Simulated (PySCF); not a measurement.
SMILES OB(O)/C=C\c1cccs1, singlet, GFN2-xTB optimised geometry.

```
17

O      3.76    -0.29     0.00
B      2.39    -0.29     0.00
O      1.78    -1.49     0.00
C      1.59     1.05     0.00
C      0.27     1.31     0.00
C     -0.86     0.42     0.00
C     -2.17     0.87    -0.01
C     -3.12    -0.16    -0.01
C     -2.53    -1.39    -0.01
S     -0.82    -1.31     0.00
H      4.18     0.57     0.00
H      2.39    -2.24     0.00
H      2.21     1.95     0.00
H     -0.05     2.35     0.00
H     -2.42     1.92    -0.01
H     -4.18     0.00    -0.01
H     -3.02    -2.35    -0.01
```

Density from PySCF with CAM-B3LYP/def2-SVP at that geometry.

Minimum of the electron density along straight lines between bonded atoms, close to the bond critical point (lines longer than 1.1 times the sum of covalent radii, or with two minima, are not listed):

```
bond    length / Å  ρ at the minimum / e bohr⁻³  ∇²ρ there / e bohr⁻⁵  position (fraction from the first atom)
------  ----------  ---------------------------  --------------------  ---------------------------------------
O1–B2        1.369                        0.198                  1.07                                     0.67
B2–O3        1.350                        0.208                  1.14                                     0.33
B2–C4        1.564                   (withheld)                 -0.16                                     0.33
C4–C5        1.345                        0.332                 -0.87                                     0.48
C5–C6        1.433                        0.288            (withheld)                                     0.50
C6–C7        1.378                        0.317                 -0.80                                     0.51
C7–C8        1.402                        0.304                 -0.78                                     0.50
C8–C9        1.361                        0.324                 -0.83                                     0.49
C6–S10       1.737                        0.211            (withheld)                                     0.47
C9–S10       1.716                        0.222                 -0.53                                     0.49
O1–H11       0.955                        0.359                 -2.43                                     0.82
O3–H12       0.958                        0.354                 -2.45                                     0.82
C4–H13       1.088                        0.275                 -0.99                                     0.62
C5–H14       1.087                        0.282                 -1.08                                     0.63
C7–H15       1.076                        0.284                 -1.10                                     0.63
C8–H16       1.076                        0.284                 -1.10                                     0.64
C9–H17       1.072                        0.286                 -1.13                                     0.64
```

Task: What belongs in the gaps?

Result: 
- B2–C4, ρ at the minimum / e bohr⁻³: 0.185
- C5–C6, ∇²ρ there / e bohr⁻⁵: -0.73
- C6–S10, ∇²ρ there / e bohr⁻⁵: -0.45
